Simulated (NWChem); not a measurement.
Molecule: C2H4BFO2; SMILES OB(O)/C=C\F

```xyz
10

O     -0.3256     2.2592    -0.0032
B      0.0534     0.9429     0.0007
O      1.3957     0.7041     0.0026
C     -1.0167    -0.2165     0.0028
C     -0.7355    -1.5170     0.0007
F      0.5456    -1.9776    -0.0030
H     -1.2851     2.3674    -0.0046
H      1.5787    -0.2460     0.0041
H     -2.0842     0.0048     0.0061
H     -1.4341    -2.3487     0.0016
```
Atoms are numbered in this order, from 1.

Results from NWChem. Medium grid unless said otherwise, to which SCAN and Minnesota functionals are sensitive. Structure relaxed at the B3LYP/6-31G* (spherical d) level.

### Question
Among these, which level gives the lowest value of “dipole (D)”?
(A) CAM-B3LYP/def2-TZVP
(B) PBE/def2-TZVP
(C) B3LYP/def2-TZVP
(D) M06-2X/def2-TZVP

### Answer
B, PBE/def2-TZVP. Values: PBE/def2-TZVP 3.60; B3LYP/def2-TZVP 3.83; M06-2X/def2-TZVP 3.94; CAM-B3LYP/def2-TZVP 3.94
